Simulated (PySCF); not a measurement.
PySCF input file for octachlorotrisilane (Cl₈Si₃), SMILES Cl[Si](Cl)(Cl)[Si](Cl)(Cl)[Si](Cl)(Cl)Cl, IEF-PCM-ωB97X/def2-SVP. Coordinates come from a B3LYP-D3(BJ)/def2-SVP optimisation. The values are those of a single conformer.

```python
import numpy as np
from pyscf import gto, scf, dft
from pyscf.solvent import pcm

mol = gto.M(
    atom='''
    Cl    1.92678588    1.68051261   -1.53997596
    Si    1.93838889   -0.00000000   -0.34787559
    Cl    1.92678588   -1.68051261   -1.53997596
    Cl    3.61246529    0.00000000    0.84866175
    Si   -0.00000000    0.00000000    0.94956517
    Cl   -0.00000000   -1.70280431    2.12677853
    Cl   -0.00000000    1.70280431    2.12677853
    Si   -1.93838889   -0.00000000   -0.34787559
    Cl   -1.92678587    1.68051261   -1.53997596
    Cl   -3.61246530    0.00000000    0.84866174
    Cl   -1.92678587   -1.68051261   -1.53997596
    ''',
    basis='def2-SVP',
    charge=0,
    spin=0,
    max_memory=1600,
    verbose=3,
)
mf = dft.RKS(mol, xc='wb97x').density_fit(auxbasis='def2-universal-jkfit')
mf.grids.level = 3
mf.conv_tol = 1e-9
mf.max_cycle = 100
mf.kernel()
res = {}
for name, eps in {'water': 78.355, 'N,N-dimethylformamide': 37.219, 'diethylether': 4.24}.items():
    s = mf.PCM()
    s.with_solvent.method, s.with_solvent.eps, s.with_solvent.lebedev_order = 'IEF-PCM', eps, 17
    s.kernel(mf.make_rdm1())
    res[name] = (s.e_tot, eps, s.dip_moment(), s.mo_energy, s.converged)
    print(f'{name}: electrostatic solvation free energy {(s.e_tot - mf.e_tot) * 627.509474:.3f} kcal/mol')
```

It prints:

```
converged SCF energy = -4549.06212491583

WARN: PCM is an experimental feature. It is still in testing.
Features and APIs may be changed in the future.

converged SCF energy = -4549.06475295152
Dipole moment(X, Y, Z, Debye): -0.00000, -0.00000,  0.04560
water: electrostatic solvation free energy -1.649 kcal/mol

WARN: PCM is an experimental feature. It is still in testing.
Features and APIs may be changed in the future.

converged SCF energy = -4549.06468352781
Dipole moment(X, Y, Z, Debye): -0.00000, -0.00000,  0.04558
N,N-dimethylformamide: electrostatic solvation free energy -1.606 kcal/mol

WARN: PCM is an experimental feature. It is still in testing.
Features and APIs may be changed in the future.

converged SCF energy = -4549.0638341444
Dipole moment(X, Y, Z, Debye): -0.00000, -0.00000,  0.03773
diethylether: electrostatic solvation free energy -1.073 kcal/mol
```

The calculation finished and met its thresholds.
